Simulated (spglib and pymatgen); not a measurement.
# Sm2Sn2O7 structure problem

A powder of Sm₂Sn₂O₇ is cubic.

Simulated powder pattern, Cu Kα, λ = 1.54184 Å (kinematic, ideal powder, no thermal factors, no anomalous dispersion; the 18 strongest lines at most, above 1 %, up to 2θ = 90°):

```json
[
 {"2θ (°)": "29.37", "I/Imax (%)": "100"},
 {"2θ (°)": "34.04", "I/Imax (%)": "33"},
 {"2θ (°)": "37.20", "I/Imax (%)": "2.6"},
 {"2θ (°)": "48.91", "I/Imax (%)": "47"},
 {"2θ (°)": "58.08", "I/Imax (%)": "43"},
 {"2θ (°)": "60.93", "I/Imax (%)": "10.0"},
 {"2θ (°)": "71.67", "I/Imax (%)": "6.8"},
 {"2θ (°)": "79.28", "I/Imax (%)": "17"},
 {"2θ (°)": "81.77", "I/Imax (%)": "14"}
]
```

Question: Assign Miller indices and find the cell.

Answer: With 1/d² = (h² + k² + l²)/a², the values of sin²θ stand in the ratios 12 : 16 : 19 : 32 : 44 : 48 : 64 : 76 : 80. Centring F, a = 10.5346 Å, b = 10.5346 Å, c = 10.5346 Å, α = 90.00°, β = 90.00°, γ = 90.00°. Lines: 29.37° (222), 34.04° (400), 37.20° (331), 48.91° (440), 58.08° (622), 60.93° (444), 71.67° (800), 79.28° (662), 81.77° (840). The structure behind the pattern has space group Fd-3m, origin choice 1 (No. 227); the lines alone need not fix it.

Coordinates from mp-2883 of the Materials Project (computed, not measured). (spglib and pymatgen; tolerance 0.01 Å.)
